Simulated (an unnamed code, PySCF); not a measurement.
Bond stretch in CH (cation, charge +1), singlet.

Levels of theory: UHF/LANL2DZ = unrestricted Hartree-Fock/LANL2DZ run with PySCF 2.14.0; MRCISD+Q = FIC MRCISD+Q on CASSCF(4,5)/cc-pVQZ, frozen core (unnamed code); RHF/cc-pVQZ (unnamed code).

Total energies in hartree (comparable only within one method and basis):

```csv
R / Å,UHF/LANL2DZ,MRCISD+Q,RHF
0.85,-37.82149,-37.95787,-37.84066
0.92,-37.86144,-37.99540,-37.87775
0.96,-37.87587,-38.00922,-37.89120
1.03,-37.89047,-38.02377,-37.90490
1.09,-37.89506,-38.02904,-37.90927
1.10,-37.89528,-38.02943,-37.90949
1.14,-37.89490,-38.02982,-37.90916
1.17,-37.89350,-38.02908,-37.90783
1.18,-37.89285,-38.02866,-37.90721
1.26,-37.88510,-38.02292,-37.89968
1.33,-37.87573,-38.01540,-37.89034
1.43,-37.86016,-38.00241,-37.87442
1.56,-37.83861,-37.98406,-37.85164
1.71,-37.81722,-37.96335,-37.82505
1.87,-37.80503,-37.94351,-37.79818
2.05,-37.79831,-37.92487,-37.77091
2.32,-37.79307,-37.90434,-37.73656
2.49,-37.79082,-37.89549,-37.71879
2.79,-37.78808,-37.88568,-37.69371
3.04,-37.78662,—,-37.67789
3.46,-37.78524,—,-37.65915
3.92,-37.78457,—,-37.64652
4.50,-37.78430,—,-37.63767
```

A dash means that the run gave no value there, or that the column was ended at a point which the program doubted or which failed a test of continuity chosen for this set; such a test can also cut sound points.

The unrestricted determinant behind UHF/LANL2DZ is spin-contaminated at 0.85 to 4.50 Å (<S²> up to 1.0, against 0.00 for a pure singlet). The restricted form behind RHF keeps the bonding electrons paired and can't separate into open-shell fragments.
